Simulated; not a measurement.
# The 2H-HfCl2 bilayer (2H stacking) under a gate, part 3 of 3

How does the 2H-HfCl2 bilayer (2H stacking) take up charge from its gate?

Plane-wave DFT, PBE-D3(BJ), built-in PAW.

So far. Step 7 (Gated layer, added electrons 10×10¹³ per cm², start …): Against the uncharged case this takes +7.63 V.

### Step 8. Gated layer, added electrons -1×10¹³ per cm², start atoms

Input file input.yaml:

```yaml
crystal:
  lattice:
    - [3.3164561911, 0.0, 0.0]
    - [-1.6582280955, 2.872135312, 0.0]
    - [0.0, 0.0, 50.0967940724]
  atoms:
    - { symbol: Cl, position: [0.3333333333, 0.6666666667, 0.4002252114] }
    - { symbol: Hf, position: [0.0, 0.0, 0.4348665254] }
    - { symbol: Cl, position: [0.3333333333, 0.6666666667, 0.4694124031] }
    - { symbol: Cl, position: [0.0, 0.0, 0.5305875969] }
    - { symbol: Hf, position: [0.3333333333, 0.6666666667, 0.5651334746] }
    - { symbol: Cl, position: [0.0, 0.0, 0.5997747886] }
  periodic: [true, true, false]
  symmetry: { detect: true }
total_charge: 0.009525
kpoints:
  mp_grid: { grid: [48, 48, 1] }
hamiltonian:
  xc: pbe
  dispersion: d3bj
scf:
  occupations: { method: fermi_dirac, width: 0.02585 }
  convergence: { dr2_threshold: 1.0e-10 }
output:
  forces: true
  eigenvalues: true
  write_potential: true
  write_density: true
  volumetric_format: npy
external_charges:
  - { charge: 0, barrier: 10, axis: 3, height: 33.547, sigma: 0.25 }
  - { charge: -0.009525, axis: 3, height: 35.047, sigma: 0.5 }
```

Run with:

```bash
> dft run input.yaml --threads 4 --pin off --max-ram 16384MiB --backend cpu --events-out ev --progress --plain --runs-dir out
```

Numbers of over 12 decimals in the logs are rounded to 6 here.

What it wrote:

```text
[...]
Crystal: 6 atoms, lattice volume = 477.188 Å³
Basis set: ecut = 420 eV, 9479 PW (Γ), exchange–correlation on 48×48×720 points (8 copies of the dense FFT grid, shifted against one another)
Bands: 48, of which v1, the nominal top of the filled ones, is band 40 counted from 1 (39 counted from 0)
Symmetry: 6 space group operations
k-points: 217 of 2304 (time reversal used)
[...]
--- Band table (eV; the first three rows and the last of 217) ---
  k-point 0: bands = [... 36 lower, -8.4362, -8.4362, -5.1000, -4.7852, -2.7554, -2.7554, -2.6848, -2.6848, ... 4 higher]
  k-point 1: bands = [... 36 lower, -8.4487, -8.4419, -5.0963, -4.7857, -2.7655, -2.7489, -2.6964, -2.6783, ... 4 higher]
  k-point 2: bands = [... 36 lower, -8.4855, -8.4588, -5.0855, -4.7874, -2.7936, -2.7295, -2.7286, -2.6585, ... 4 higher]
  k-point 216: bands = [... 36 lower, -9.7086, -9.6486, -4.1234, -4.0499, -1.8867, -1.5004, -1.4505, -1.3922, ... 4 higher]
[key lines of the parts left out:]
SCF converged after 16 iterations
Free energy (F): -35771.251415 eV
Fermi energy:    -4.065837 eV
```

Elapsed: 4.3 min, on 4 threads of Arm Neoverse V1, shared host; peak memory 3.1 GiB; 17 min of CPU time.

Against the uncharged case this takes -1.21 V.

### Step 9. Gated layer, added electrons -3×10¹³ per cm², start atoms

input.yaml, as its differences from that of step 8:

```diff
@@ -14,3 +14,3 @@
   symmetry: { detect: true }
-total_charge: 0.009525
+total_charge: 0.028576
 kpoints:
@@ -31,2 +31,2 @@
   - { charge: 0, barrier: 10, axis: 3, height: 33.547, sigma: 0.25 }
-  - { charge: -0.009525, axis: 3, height: 35.047, sigma: 0.5 }
+  - { charge: -0.028576, axis: 3, height: 35.047, sigma: 0.5 }
```

What it wrote:

```text
[...]
Crystal: 6 atoms, lattice volume = 477.188 Å³
Basis set: ecut = 420 eV, 9479 PW (Γ), exchange–correlation on 48×48×720 points (8 copies of the dense FFT grid, shifted against one another)
Bands: 48, of which v1, the nominal top of the filled ones, is band 40 counted from 1 (39 counted from 0)
Symmetry: 6 space group operations
k-points: 217 of 2304 (time reversal used)
[...]
--- Band table (eV; the first three rows and the last of 217) ---
  k-point 0: bands = [... 36 lower, -9.1524, -9.1524, -5.8791, -5.5450, -3.5577, -3.5577, -3.4403, -3.4403, ... 4 higher]
  k-point 1: bands = [... 36 lower, -9.1653, -9.1578, -5.8756, -5.5455, -3.5680, -3.5512, -3.4512, -3.4338, ... 4 higher]
  k-point 2: bands = [... 36 lower, -9.2033, -9.1740, -5.8654, -5.5473, -3.5971, -3.5317, -3.4816, -3.4142, ... 4 higher]
  k-point 216: bands = [... 36 lower, -10.5041, -10.3666, -4.9253, -4.8118, -2.6650, -2.2592, -2.2550, -2.1437, ... 4 higher]
[key lines of the parts left out:]
SCF converged after 15 iterations
Free energy (F): -35771.152546 eV
Fermi energy:    -4.891506 eV
```

Run time: 4.1 min. Hardware: 4 threads; peak memory 3.1 GiB; 16 min of CPU time.

Against the uncharged case this takes -2.84 V.

### Step 10. Gated layer, added electrons -6×10¹³ per cm²

input.yaml, the sections that differ from step 9:

```yaml
total_charge: 0.057152
kpoints:
  mp_grid: { grid: [48, 48, 1] }
  band_path:
    path: [[0, 0, 0], [0.5, 0, 0], [0.33333333, 0.33333333, 0], [0, 0, 0]]
    npoints: 16
output:
  forces: true
  eigenvalues: true
  dos: { projected: true, e_range: [-3, 3], de: 0.01 }
  write_potential: true
  write_density: true
  volumetric_format: npy
  elf: true
external_charges:
  - { charge: 0, barrier: 10, axis: 3, height: 33.547, sigma: 0.25 }
  - { charge: -0.057152, axis: 3, height: 35.047, sigma: 0.5 }
# crystal, hamiltonian, scf: as in step 9
```

What it wrote:

```text
[...]
Crystal: 6 atoms, lattice volume = 477.188 Å³
Basis set: ecut = 420 eV, 9479 PW (Γ), exchange–correlation on 48×48×720 points (8 copies of the dense FFT grid, shifted against one another)
Bands: 48, of which v1, the nominal top of the filled ones, is band 40 counted from 1 (39 counted from 0)
Symmetry: 6 space group operations
k-points: 217 of 2304 (time reversal used)
[...]
--- Band table (eV; the first three rows and the last of 217) ---
  k-point 0: bands = [... 36 lower, -10.2271, -10.2271, -7.0644, -6.6868, -4.7672, -4.7672, -4.5850, -4.5850, ... 4 higher]
  k-point 1: bands = [... 36 lower, -10.2407, -10.2321, -7.0612, -6.6873, -4.7777, -4.7607, -4.5954, -4.5786, ... 4 higher]
  k-point 2: bands = [... 36 lower, -10.2806, -10.2468, -7.0519, -6.6890, -4.8071, -4.7412, -4.6242, -4.5592, ... 4 higher]
  k-point 216: bands = [... 36 lower, -11.6974, -11.4437, -6.1349, -5.9660, -3.8484, -3.4654, -3.4008, -3.2863, ... 4 higher]
[key lines of the parts left out:]
SCF converged after 16 iterations
Free energy (F): -35770.949771 eV
Fermi energy:    -6.120546 eV
```

Wall time 4.7 min (4 threads); peak memory 3.1 GiB; 19 min of CPU time.

The density of states has structure finer than the step of the table below, so its rows give means over 0.1 eV, whole bins alone (the curve runs from -3 to 2 eV). Peaks (eV: height): -0.86: 10.4, -0.74: 6.37, -0.57: 5.22, 1.04: 3.60, 1.32: 5.29.

Density of states against energy, zero at the Fermi level; means over each step:

energy (eV), density of states (states/eV a cell) and a bar:
```
     -1.5        0.0 
     -1.4        0.2 #
     -1.3        2.0 #######
     -1.2        1.9 #######
     -1.1        4.1 ###############
     -1.0        4.7 #################
     -0.9        8.1 ##############################
     -0.8        4.2 ################
     -0.7        4.7 #################
     -0.6        3.6 #############
     -0.5        1.4 #####
     -0.4        1.2 ####
     -0.3        1.0 ####
     -0.2        0.9 ###
     -0.1        0.8 ###
      0.0        0.5 ##
      0.1        0.3 #
      0.2        0.0 
      0.3        0.0 
      0.4        0.0 
      0.5        0.0 
      0.6        0.0 
      0.7        0.0 
      0.8        0.0 
      0.9        0.2 #
      1.0        2.3 ########
      1.1        1.9 #######
      1.2        1.3 #####
      1.3        3.6 #############
      1.4        2.9 ###########
      1.5        2.5 #########
      1.6        2.5 #########
      1.7        2.4 #########
      1.8        2.4 #########
      1.9        2.3 #########
```

Against the uncharged case this takes -5.28 V.

### Step 11. Gated layer, added electrons -10×10¹³ per cm²

input.yaml, as its differences from that of step 10:

```diff
@@ -14,3 +14,3 @@
   symmetry: { detect: true }
-total_charge: 0.057152
+total_charge: 0.095253
 kpoints:
@@ -36,2 +36,2 @@
   - { charge: 0, barrier: 10, axis: 3, height: 33.547, sigma: 0.25 }
-  - { charge: -0.057152, axis: 3, height: 35.047, sigma: 0.5 }
+  - { charge: -0.095253, axis: 3, height: 35.047, sigma: 0.5 }
```

What it wrote:

```text
[...]
Crystal: 6 atoms, lattice volume = 477.188 Å³
Basis set: ecut = 420 eV, 9479 PW (Γ), exchange–correlation on 48×48×720 points (8 copies of the dense FFT grid, shifted against one another)
Bands: 48, of which v1, the nominal top of the filled ones, is band 40 counted from 1 (39 counted from 0)
Symmetry: 6 space group operations
k-points: 217 of 2304 (time reversal used)
[...]
--- Band table (eV; the first three rows and the last of 217) ---
  k-point 0: bands = [... 36 lower, -11.6646, -11.6646, -8.6680, -8.2141, -6.3922, -6.3922, -6.1256, -6.1256, ... 4 higher]
  k-point 1: bands = [... 36 lower, -11.6789, -11.6691, -8.6651, -8.2146, -6.4028, -6.3857, -6.1355, -6.1192, ... 4 higher]
  k-point 2: bands = [... 36 lower, -11.7208, -11.6823, -8.6568, -8.2164, -6.4324, -6.3662, -6.1628, -6.1000, ... 4 higher]
  k-point 216: bands = [... 36 lower, -13.2791, -12.8762, -7.7602, -7.5197, -5.4490, -5.0906, -4.9301, -4.8321, ... 4 higher]
[key lines of the parts left out:]
SCF converged after 15 iterations
Free energy (F): -35770.577484 eV
Fermi energy:    -7.761786 eV
```

Wall time 4.9 min (4 threads); peak memory 3.1 GiB.

The density of states has structure finer than the step of the table below, so its rows give means over 0.2 eV, whole bins alone (the curve runs from -3 to 1.99 eV). Peaks (eV: height): -0.85: 10.4, -0.64: 6.28, -0.46: 4.84, 1.06: 2.83, 1.44: 5.23.

Density of states against energy, zero at the Fermi level; means over each step:

```
energy (eV)  density of states (states/eV a cell)
       -1.6                                     0
       -1.4                                 0.504
       -1.2                                  1.96
       -1.0                                  4.29
       -0.8                                  4.99
       -0.6                                  4.15
       -0.4                                  1.96
       -0.2                                 0.961
        0.0                                 0.591
        0.2                                 0.243
        0.4                                     0
        0.6                                     0
        0.8                                     0
        1.0                                  1.51
        1.2                                  1.49
        1.4                                  2.86
        1.6                                  2.62
        1.8                                  2.43
```

Against the uncharged case this takes -8.55 V.

### Step 12. The series together

This step: plane-wave DFT, PBE-D3(BJ), built-in PAW; charging by gates.

The potential behind each gate is read from every run and counted from the uncharged case.

Voltage on the gate against the layer's Fermi level, from the uncharged case. Gate voltage against added electrons:

```
added electrons (10¹³ per cm²)  gate voltage (V)
                        -10.00             -8.55
                         -6.00             -5.28
                         -3.00             -2.84
                         -1.00             -1.21
                          0.00                 0
                          1.00              1.21
                          3.00              2.76
                          6.00              4.97
                         10.00              7.63
```

Charge step over voltage step between neighbouring densities. The total capacitance by added electrons:

```
added electrons (10¹³ per cm²)  total capacitance (µF/cm²)
                         -8.00                        1.96
                         -4.50                        1.97
                         -2.00                        1.96
                         -0.50                        1.32
                          0.50                        1.33
                          2.00                        2.06
                          4.50                        2.18
                          8.00                        2.41
```

Work function of the face away from the gate. Work function of the far face against added electrons:

```
added electrons (1e13 /cm²)  work function of the far face (eV)
                     -10.00                                3.71
                      -6.00                                3.69
                      -3.00                                3.68
                      -1.00                                3.66
                       0.00                                3.28
                       1.00                                2.94
                       3.00                                2.99
                       6.00                                3.05
                      10.00                                3.12
```

By hand: 10¹³ electrons per cm² are 0.001 e/Å², which by Gauss's law end a field of 0.181 V/Å. At 10×10¹³ holes per cm² the field towards a gate is 1.810 V/Å, which over the 5 Å from the outer atoms would drop 9.05 V; the run needs 8.55 V.

### Step 13. Varying the input

This step: plane-wave DFT, PBE-D3(BJ), built-in PAW.

A run with a changed input: it repeats the earlier run at 1 × 10¹³ added electrons per cm² with scf.occupations.method from fermi_dirac to methfessel_paxton and scf.occupations.width from 0.02585 to 0.005.

input.yaml, the sections that differ from step 11:

```yaml
total_charge: -0.009525
kpoints:
  mp_grid: { grid: [48, 48, 1] }
scf:
  occupations: { method: methfessel_paxton, width: 0.005 }
  convergence: { dr2_threshold: 1.0e-10 }
output:
  forces: true
  eigenvalues: true
  write_potential: true
  write_density: true
  volumetric_format: npy
external_charges:
  - { charge: 0, barrier: 10, axis: 3, height: 33.547, sigma: 0.25 }
  - { charge: 0.009525, axis: 3, height: 35.047, sigma: 0.5 }
# crystal, hamiltonian: as in step 11
```

What it wrote:

```text
[...]
Crystal: 6 atoms, lattice volume = 477.188 Å³
Basis set: ecut = 420 eV, 9479 PW (Γ), exchange–correlation on 48×48×720 points (8 copies of the dense FFT grid, shifted against one another)
Bands: 49, of which v1, the nominal top of the filled ones, is band 40 counted from 1 (39 counted from 0)
Symmetry: 6 space group operations
k-points: 217 of 2304 (time reversal used)
[...]
SCF iter  17: F=-35771.312917 eV  HF=-35771.312917 eV  |F-HF|=5.17e-10  |Δ(HF+E_count)|=   2.28e-9  S|Δr|=    0.00e0  Δρ=8.88e-8  dr2=5.23e-11  ethr=1.00e-12  ⟨swp⟩=27.2  Hψ=102592  notcnv=0
SCF 1 converged in 17 iterations: F = -35771.312917 eV  dr2 = 5.23e-11
[...]
SCF converged after 17 iterations
Stability not checked: this state was not tested for a lower state beside it, because cold or Methfessel-Paxton smearing, or corrected tetrahedra, fill the levels in a way that the test cannot read (fill_not_monotonic; see scf.lower_state_search)
Free energy (F): -35771.312917 eV
[...]
Internal energy: -35771.312911 eV  (E = F + TS)
E sigma→0 (E₀):  -35771.312916 eV
Entropy (-TS):   -0.000006 eV (-0.001 meV/atom)
Fermi energy:    -2.452581 eV
[...]
--- Forces (eV/Å), atoms and charges each counted from 1 ---
  atom   1  Cl     0.00000000    -0.00000000    -0.00559127
  atom   2  Hf     0.00000000     0.00000000    -0.00895106
  atom   3  Cl     0.00000000    -0.00000000     0.01383324
  atom   4  Cl    -0.00000000     0.00000000    -0.00309761
  atom   5  Hf     0.00000000    -0.00000000    -0.02993403
  atom   6  Cl     0.00000000     0.00000000     0.03156500
  external charge   1     0.00000000     0.00000000     0.00303687
  external charge   2     0.00000000     0.00000000    -0.00086159
  max |Σ_I F_I| component, the external charges' with the atoms': 4.36e-7 eV/Å
--- Band table (eV; the first three rows and the last of 217) ---
  k-point 0: bands = [... 36 lower, -7.6644, -7.6644, -4.3472, -4.0210, -2.0062, -2.0062, -1.8983, -1.8983, ... 5 higher]
  k-point 1: bands = [... 36 lower, -7.6769, -7.6702, -4.3435, -4.0214, -2.0167, -1.9998, -1.9098, -1.8917, ... 5 higher]
  k-point 2: bands = [... 36 lower, -7.7136, -7.6873, -4.3326, -4.0226, -2.0458, -1.9802, -1.9422, -1.8720, ... 5 higher]
  k-point 216: bands = [... 36 lower, -8.9678, -8.8800, -3.3720, -3.2619, -1.1314, -0.7396, -0.7038, -0.6049, ... 5 higher]
```

Run time: 4.2 min. Hardware: 4 threads; peak memory 3.2 GiB; 17 min of CPU time.

Numbers from this step:

- potential beyond the upper barrier and gate, less the barrier, from the Fermi level: 2.008 eV

```
                                                                                quantity  this run  earlier run  difference
potential beyond the upper barrier and gate, less the barrier, from the Fermi level (eV)     2.008        2.054      -0.046
```

It moves by -0.046 eV.

### Step 14. A changed input

Another changed input: it repeats the earlier run at 1 × 10¹³ added electrons per cm² with scf.occupations.method from fermi_dirac to methfessel_paxton, scf.occupations.width from 0.02585 to 0.01 and scf.n_extra_bands to 8.

input.yaml, as its differences from that of step 13:

```diff
@@ -21,4 +21,5 @@
 scf:
-  occupations: { method: methfessel_paxton, width: 0.005 }
+  occupations: { method: methfessel_paxton, width: 0.01 }
   convergence: { dr2_threshold: 1.0e-10 }
+  n_extra_bands: 8
 output:
```

What it wrote:

```text
[...]
Crystal: 6 atoms, lattice volume = 477.188 Å³
Basis set: ecut = 420 eV, 9479 PW (Γ), exchange–correlation on 48×48×720 points (8 copies of the dense FFT grid, shifted against one another)
Bands: 49, of which v1, the nominal top of the filled ones, is band 40 counted from 1 (39 counted from 0)
Symmetry: 6 space group operations
k-points: 217 of 2304 (time reversal used)
[...]
SCF iter  15: F=-35771.312924 eV  HF=-35771.312924 eV  |F-HF|=2.91e-10  |Δ(HF+E_count)|=   2.55e-9  S|Δr|=    0.00e0  Δρ=8.71e-8  dr2=7.35e-11  ethr=1.00e-12  ⟨swp⟩=26.2  Hψ=114643  notcnv=0
SCF 1 converged in 15 iterations: F = -35771.312924 eV  dr2 = 7.35e-11
[...]
SCF converged after 15 iterations
[...]
Free energy (F): -35771.312924 eV
[...]
Internal energy: -35771.312908 eV  (E = F + TS)
E sigma→0 (E₀):  -35771.312920 eV
Entropy (-TS):   -0.000016 eV (-0.003 meV/atom)
Fermi energy:    -2.454658 eV
[...]
--- Forces (eV/Å), atoms and charges each counted from 1 ---
  atom   1  Cl     0.00000000    -0.00000000    -0.00556411
  atom   2  Hf    -0.00000000     0.00000000    -0.00893360
  atom   3  Cl     0.00000000    -0.00000000     0.01378060
  atom   4  Cl    -0.00000000     0.00000000    -0.00306891
  atom   5  Hf    -0.00000000    -0.00000000    -0.02992314
  atom   6  Cl    -0.00000000     0.00000000     0.03153189
  external charge   1     0.00000000     0.00000000     0.00303711
  external charge   2     0.00000000     0.00000000    -0.00086159
  max |Σ_I F_I| component, the external charges' with the atoms': 1.75e-6 eV/Å
--- Band table (eV; the first three rows and the last of 217) ---
  k-point 0: bands = [... 36 lower, -7.6645, -7.6645, -4.3472, -4.0211, -2.0062, -2.0062, -1.8984, -1.8984, ... 5 higher]
  k-point 1: bands = [... 36 lower, -7.6770, -7.6703, -4.3435, -4.0214, -2.0166, -1.9997, -1.9099, -1.8918, ... 5 higher]
  k-point 2: bands = [... 36 lower, -7.7137, -7.6874, -4.3326, -4.0227, -2.0457, -1.9801, -1.9423, -1.8721, ... 5 higher]
  k-point 216: bands = [... 36 lower, -8.9678, -8.8801, -3.3719, -3.2619, -1.1314, -0.7396, -0.7038, -0.6050, ... 5 higher]
```

Run time: 4.2 min. Hardware: 4 threads; peak memory 3.2 GiB.

Numbers from this step:

* potential beyond the upper barrier and gate, less the barrier, from the Fermi level: 2.011 eV

```
                                                                                quantity  this run  earlier run  difference
potential beyond the upper barrier and gate, less the barrier, from the Fermi level (eV)     2.011        2.054      -0.044
```

It moves by -0.0438 eV.

### Step 15. Outcome

| Quantity | Value |
| --- | --- |
| gap with uncharged gates | 0.845 eV |
| gate voltage at 10×10¹³ holes per cm² | -8.55 V |
| gate voltage at 10×10¹³ electrons per cm² | +7.63 V |
| total capacitance near 8×10¹³ holes per cm² | 1.96 µF/cm² |

What this shows: Putting 10×10¹³ holes per cm² on the layer takes -8.55 V on the gate; how far the Fermi level moves against the bands is taken for single layers without spin and with an even electron count alone. Between the first holes and the first electrons the voltage runs over 2.42 V: the drop across the plates for that charge, plus the way of the Fermi level through the region of the 0.85 eV gap. The zero of the voltage lies where the smearing puts the uncharged Fermi level. Plates 5 Å apart would give 1.77 µF/cm² in vacuum; the computed total runs from 1.3 to 2.41 µF/cm². A value over that of the plates means that the screening charge has its centre outside the outer atoms; a low density of states works the other way. Few carriers sample few k-points, so the slopes at the lowest densities depend on the mesh and on the temperature. The gates are charged sheets behind model barriers, not atoms. Spin-orbit coupling is left out, which matters for the bands of elements this heavy.

[Logs are printed without paths, hosts, clocks, repeated set-up lines and the standing remarks that a program may print on its own settings, such as how far it seeks lower states.]

[Hosts, paths, dates, database ids (printed as entryN), source tags and the programs' standing remarks are cut or masked in the printed files.]

[Maps of the electrostatic potential energy from the program leave out the sawtooth potential of an applied field or a dipole correction, so their vacuum need not be flat; planar profiles and work functions include it.]

[The density of states shown here was stored with 400 of the rows of the run's finer table, so its peaks can read low, often by over a quarter, or be missed, and its means over a window can be off by a tenth or more.]
